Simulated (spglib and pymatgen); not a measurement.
# Cs₂RbRuF₆ in Fm-3m

Space group Fm-3m (No. 225); a = b = c = 9.448 Å, α = β = γ = 90.00°

```
atom  site  symmetry       x       y       z
----  ----  --------  ------  ------  ------
Cs      8c      -43m  0.2500  0.2500  0.2500
Rb      4b      m-3m  0.5000  0.5000  0.5000
Ru      4a      m-3m  0.0000  0.0000  0.0000
F      24e      4m.m  0.0000  0.0000  0.2152
```

### Question
Decompose the zone-centre vibrations into irreducible representations and say which are IR or Raman active.

### Answer
Point group m-3m, 10 atoms in the primitive cell, 30 modes. Γ = A1g + Eg + T1g + 2T2g + 5T1u + T2u. Acoustic: T1u. IR active: 4T1u. Raman active: A1g + Eg + 2T2g. Silent: T1g + T2u. (Labels as in phonopy's character tables, standard setting.)

The structure is the DFT-relaxed one (GGA, GGA+U or r2SCAN) of Materials Project entry mp-1112166. By spglib and pymatgen, symprec 0.01 Å.
